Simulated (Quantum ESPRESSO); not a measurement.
CsRb₃Br₄, space group Pm-3m (No. 221):

```xyz
8
Lattice="7.1739 0.0000 0.0000 0.0000 7.1739 0.0000 0.0000 0.0000 7.1739" Properties=species:S:1:pos:R:3 pbc="T T T"
Cs     0.0000     0.0000     0.0000
Br     3.5869     0.0000     0.0000
Rb     0.0000     3.5869     3.5869
Br     3.5869     3.5869     3.5869
Rb     3.5869     0.0000     3.5869
Br     0.0000     0.0000     3.5869
Rb     3.5869     3.5869     0.0000
Br     0.0000     3.5869     0.0000
```
The cell was made here from a computed Materials Project entry: one of 4 Rb replaced by Cs, cell and atoms relaxed (PBE without dispersion, pw.x of a modified build of Quantum ESPRESSO, symmetry kept). The parent is RbBr in Fm-3m; whether this form has been observed was not checked. The swapped cell is a model, not a known phase. Stability against distortions was not tested.

```
site  Wyckoff letter  site symmetry
----  --------------  -------------
Cs                 a           m-3m
Br1                d          4/mmm
Rb                 c          4/mmm
Br2                b           m-3m
```

Cores are frozen. Against all-electron runs on small test molecules, this scheme's |Vzz| missed by −5 % on Br.

Q: Where does symmetry force the field gradient to vanish or to be axial, and what does the PAW reconstruction of the field gradient on a scalar-relativistic PBE ground state (Quantum ESPRESSO, JTH datasets) give?

A: 
```
site                                by symmetry  Vzz (a.u.)   η_Q
----  -----------------------------------------  ----------  ----
Cs                        vanishes (cubic site)           0     –
Br1   axial, η = 0 (an axis of order 3 or more)      -0.258  0.00
Rb    axial, η = 0 (an axis of order 3 or more)  under 0.02     –
Br2                       vanishes (cubic site)           0     –
```
